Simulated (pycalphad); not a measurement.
**Phase fractions of Al-0.8Cu-0.72Cr (at.%)**

Computed with pycalphad from the COST 507 light-alloy database (1999), at 1 atm. These are 1990s assessments: newer ones move some temperatures and phases. Not assessed as a whole: an extrapolation from subsystems, which can miss ternary compounds. Amounts are mole fractions of atoms.

```tsv
T (K)	liquid	AL13CR2	fcc	ALCU_THETA
1050	1.000	-	-	-
970	0.966	0.034	-	-
890	0.013	0.037	0.950	-
810	-	0.045	0.955	-
730	-	0.050	0.950	-
650	-	0.052	0.937	0.010
570	-	0.054	0.928	0.019
```

Database names, with the compositions (at.%) that they take in these runs: AL13CR2: Al 87 Cr 13; ALCU_THETA: Al 67 Cu 33.
